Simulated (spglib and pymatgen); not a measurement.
```
Rb3Na(WO4)2
1.0
    6.35811     0.00000     0.00000
   -3.17906     5.50628     0.00000
    0.00000     0.00000     8.02293
Rb Na W O
3 1 2 8
Direct
  0.00000   0.00000   0.50000
  0.66667   0.33333   0.16861
  0.33333   0.66667   0.83139
  0.00000   0.00000   0.00000
  0.66667   0.33333   0.72365
  0.33333   0.66667   0.27635
  0.82150   0.64301   0.80462
  0.17850   0.35699   0.19538
  0.35699   0.17849   0.80462
  0.64301   0.82151   0.19538
  0.82151   0.17850   0.80462
  0.17849   0.82150   0.19538
  0.66667   0.33333   0.49864
  0.33333   0.66667   0.50136
```

Task: Compute the reciprocal basis b1, b2, b3 (a_i·b_j = 2π δ_ij).

Result: rows in 1/Å:
```
0.9882  0.5705  0.0000
0.0000  1.1411  0.0000
0.0000  0.0000  0.7832
```

Zone volume 0.8831 Å⁻³.

Task: Reduce the Γ-centred 6×6×4 Monkhorst–Pack mesh by symmetry and time reversal: how many points are left?

Result: 24 of 144.

Structure: Materials Project mp-1104817, relaxed with DFT. By spglib and pymatgen, symprec 0.01 Å.
